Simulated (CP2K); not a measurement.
The O K edge of 3-aminofuran was computed by TDDFT (CP2K XAS_TDP, aug-cc-pVDZ, TDA) at these levels: PBEh(45%), PBEh(45%) + GW2X and PBEh(60%). The first three lines of O5 (bonded to 2 C) with a strength over 0.0015, energy in eV and strength:

| run | first | second | third |
| --- | --- | --- | --- |
| 1 | 536.93 (0.030) | 539.75 (0.021) | 540.08 (0.030) |
| 2 | 535.23 (0.027) | 537.86 (0.007) | 538.37 (0.002) |
| 3 | 530.75 (0.027) | 533.38 (0.007) | 533.89 (0.002) |

Q: Which run is which?

Run 1: PBEh(60%) (60 % exact exchange). Run 2: PBEh(45%) + GW2X (45 % exact exchange). Run 3: PBEh(45%) (45 % exact exchange). Self-interaction lifts the core level, so the uncorrected lines rise with the share of exact exchange. The GW2X run keeps the spacings of its parent: 2.63 eV between the first two lines in run 2, 2.63 eV in run 3. Its shift is +4.48 eV, since the Kohn–Sham level at this share of exchange lies that far above the quasiparticle level.

Measured cost of this study's runs, whether or not they are used above (CP2K, core-level spectrum, C4H5NO, 11 atoms, basis aug-cc-pVDZ), all on 2 threads of Arm Neoverse V1, shared host:

| level | runs | wall time |
| --- | --- | --- |
| PBEh(45%), all-electron | 2 | 24 to 72 s each |
| PBEh(60%), all-electron | 1 | 71 s |

[Hosts, paths, dates, database ids (printed as entryN), source tags and the programs' standing remarks are cut or masked in the printed files.]
